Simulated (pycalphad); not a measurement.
An equivalent pycalphad script:

```python
from pycalphad import Database, equilibrium, calculate, variables as v
import numpy as np
db = Database('COST507.tdb')
comps = ['MG', 'CU', 'AL', 'VA']
phases = ['ALCU_DELTA', 'ALCU_EPSILON', 'ALCU_ETA', 'ALCU_PRIME', 'ALCU_THETA', 'ALCU_ZETA', 'ALMG_BETA', 'ALMG_EPS', 'ALMG_GAMMA', 'BCC_A2', 'CUMG2', 'FCC_A1', 'GAMMA_D83', 'GAMMA_H', 'HCP_A3', 'LAVES_C15', 'LAVES_C36', 'LIQUID', 'QPHASE', 'SPHASE', 'TAU', 'VPHASE']
eq = equilibrium(db, comps, phases, {v.X('CU'): 0.0107, v.X('AL'): 0.0021, v.T: np.arange(1050, 349, -25), v.P: 101325, v.N: 1}, output=['HM', 'SM'])
```

CALPHAD calculation (pycalphad, COST 507 light-alloy database (1999)), 1 atm. The data set is of 1999 and partly superseded. Amounts are mole fractions of atoms. Diffusion is slow at the low end, where real alloys seldom reach equilibrium.

Results at three of the temperatures:

```
T = 850.00 K, P = 101325 Pa, N = 1 mol of atoms
G = -37264 J/mol, H = 16303 J/mol, S = 63.02 J/(mol K)  (SER reference)
chemical potentials (J/mol): Mg -36796, Cu -73508, Al -72220
phase             fraction      x(Mg)      x(Cu)      x(Al)
HCP_A3              0.8669     0.9984   0.000299     0.0013
LIQUID              0.1331     0.9140     0.0784     0.0076
```

```
T = 475.00 K, P = 101325 Pa, N = 1 mol of atoms
G = -17013 J/mol, H = 4242 J/mol, S = 44.75 J/(mol K)  (SER reference)
chemical potentials (J/mol): Mg -16654, Cu -44590, Al -45332
phase             fraction      x(Mg)      x(Cu)      x(Al)
HCP_A3              0.9715     0.9999    3.6e-06   4.64e-05
CUMG2               0.0188     0.6667     0.3333       none
LAVES_C15           0.0097     0.3335     0.4554     0.2112
```

```
T = 350.00 K, P = 101325 Pa, N = 1 mol of atoms
G = -11899 J/mol, H = 959 J/mol, S = 36.74 J/(mol K)  (SER reference)
chemical potentials (J/mol): Mg -11542, Cu -39675, Al -38135
phase             fraction      x(Mg)      x(Cu)      x(Al)
HCP_A3              0.9712     1.0000   3.35e-08   3.03e-06
CUMG2               0.0193     0.6667     0.3333       none
LAVES_C15           0.0095     0.3333     0.4470     0.2196
```

Changes of the phase set, refined by bisection:

| T (°C) | phases above | phases below |
|---|---|---|
| 639.8 | LIQUID | HCP_A3 + LIQUID |
| 491.7 | HCP_A3 + LIQUID | HCP_A3 + LAVES_C15 + LIQUID |
| 481.2 | HCP_A3 + LAVES_C15 + LIQUID | CUMG2 + HCP_A3 + LAVES_C15 |

Database names, with the compositions (at.%) that they take in these runs: CUMG2: Mg 67 Cu 33; LAVES_C15: Cu 45-47 Mg 33 Al 19-22. HCP_A3 is hcp. An entry "none" or "no" means that the model of the phase leaves that element out.
